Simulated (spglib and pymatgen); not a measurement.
# Rb$_{2}$LiBiF$_{6}$: a form to analyse

Rb2LiBiF6: cubic, a = 8.8532 Å, b = 8.8532 Å, c = 8.8532 Å, α = 90.00°, β = 90.00°, γ = 90.00°.

Question: Compute d for (1 -1 3) and (221) and their interplanar angle.

Answer: d(1 -1 3) = 2.669 Å, d(221) = 2.951 Å, angle between normals 72.5°; both lie in the zone [-7 5 4].

Question: Give the spacings of the planes (-1 3 0) and (0 3 -2) and the angle between them.

Answer: d(-1 3 0) = 2.800 Å, d(0 3 -2) = 2.455 Å, angle between normals 37.9°; both lie in the zone [-6 -2 -3].

Question: Give the spacings of the planes (012) and (133) and the angle between them.

Answer: d(012) = 3.959 Å, d(133) = 2.031 Å, angle between normals 22.6°; both lie in the zone [-3 2 -1].

The structure is the DFT-relaxed one (GGA, GGA+U or r2SCAN) of Materials Project entry mp-1110656. Analysis: spglib and pymatgen, 0.01 Å.
